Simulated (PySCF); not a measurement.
Gas-phase reaction: 3 (CH3)3SiCl + HCl → H2CSiH2 + 2 Cl2 + 2 Si(CH3)4, at 1800 K and a standard pressure of 1 bar. Level: r2SCAN/def2-TZVP†.

Method: PySCF energies plus ideal-gas RRHO corrections (1 bar). † marks an energy on the PBE0/def2-TZVP geometry and frequencies. All species are closed-shell singlets. H2CSiH2: computed as isolated molecules; such fragments, hydroxides, amides, oligomers or adducts are transient or little studied in the gas. The harmonic model lacks anharmonicity and excited electronic states, which grow with temperature; levels with a mode under 35 cm⁻¹ are left out. Internal rotation in (CH3)3SiCl, Si(CH3)4 is treated as a harmonic vibration of one conformer, which makes the entropy rough.

```csv
species,E (Ha),H(1800 K) − E (kJ/mol),S°(1800 K) (J/mol/K)
(CH3)3SiCl,-869.46222,679.9,750.5
HCl,-460.78482,73.9,241.9
H2CSiH2,-329.90714,267.0,408.0
Cl2,-920.32807,67.6,287.9
Si(CH3)4,-449.12812,840.8,813.1
```
E: electronic energy; H − E holds the zero-point and thermal terms. 1 Ha = 2625.5 kJ/mol.

**Question.** Work out ΔH°, ΔS°, ΔG° and log10 K from these numbers.

**Answer.** 1. ΔE = 1×(-329.90714) + 2×(-920.32807) + 2×(-449.12812) − 3×(-869.46222) − 1×(-460.78482) = 0.35196 Ha = 924.1 kJ.
2. Δ(H − E) = 1×(267.0) + 2×(67.6) + 2×(840.8) − 3×(679.9) − 1×(73.9) = -29.8 kJ, so ΔH° = 894.3 kJ.
3. ΔS° = 1×(408.0) + 2×(287.9) + 2×(813.1) − 3×(750.5) − 1×(241.9) = 116.6 J/K; the number of gas molecules changes by +1.
4. ΔG° = ΔH° − TΔS° = 894.3 − 1800×(116.6)/1000 = 684.4 kJ.
5. log10 K = −ΔG°/(RT ln 10) = -19.86, with RT ln 10 = 34.46 kJ/mol; at standard pressures the reactants are favoured.
6. A shift of 10 kJ in ΔE would move log10 K by 0.29 here.
For scale, ΔH°(298 K) is 906 kJ at this level, 902 kJ at ωB97M-V/def2-TZVP†, and runs from 632 to 958 kJ over the 18 levels computed.
